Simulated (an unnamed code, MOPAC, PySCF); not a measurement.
Complex: CHN (SMILES C#N) (first 3 atoms) with AsH3 (SMILES [AsH3]); geometry from B3LYP-D3(BJ)/def2-TZVP, rigid monomers moved along the line of their centres of mass till N2···As4 is 4.75 Å.
(charge 0, multiplicity 1):
```csv
atom,x (Å),y (Å),z (Å)
C,0.6796,0.2139,-0.3960
N,1.2349,0.0147,0.5863
H,0.1602,0.3996,-1.3091
As,-0.4746,-0.1538,5.0165
H,0.7483,0.7486,5.1046
H,0.3809,-1.4057,4.8816
H,-0.5543,-0.2975,6.5362
```

Counterpoise-corrected where a basis set is named; no monomer relaxation.

Frozen-core correlation. Filled d and f shells under p-block atoms count as core. The state reached by PM3 isn't checked.

Run with the unnamed code; MOPAC for PM3 (differences of heats of formation); PySCF for the dispersion terms.

Problem. Estimate the interaction energy that PM3 returns for this input.

Solution. 10 meV
